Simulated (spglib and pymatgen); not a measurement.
An unreduced description of a crystal follows.

```
CELL_PARAMETERS angstrom
      2.98780    -0.51223    -5.46348
     -4.86738     0.62790    -6.29340
      2.49007     3.39560     4.61610
ATOMIC_POSITIONS crystal
  Cs 0.99481 0.09662 0.54166
  Cs 0.66148 0.69444 0.47281
  F  0.47823 0.17853 0.59042
  F  0.62832 0.61253 0.87433
  F  0.47823 0.17853 0.14015
  F  0.17805 0.61253 0.87433
  F  0.17805 0.61253 0.42406
  F  0.02796 0.17853 0.14015
  Tc 0.32814 0.39553 0.50724
```

Problem. Reduce this cell to its standard setting and name the space group.

Solution. Trigonal, point group -3m, Pearson symbol hP9; the primitive cell holds 9 atoms. Sites, in one of the equivalent choices of origin:

Space group P-3m1 (No. 164); a = b = 6.248 Å, c = 4.965 Å, α = β = 90.00°, γ = 120.00°

| atom | site | symmetry | x | y | z |
|---|---|---|---|---|---|
| Cs | 2d | 3m. | 0.3333 | 0.6667 | 0.2989 |
| Tc | 1a | -3m. | 0.0000 | 0.0000 | 0.0000 |
| F | 6i | .m. | 0.3002 | 0.1501 | 0.2170 |

Structure: Materials Project mp-1079364, relaxed with DFT. (spglib and pymatgen; tolerance 0.01 Å.)
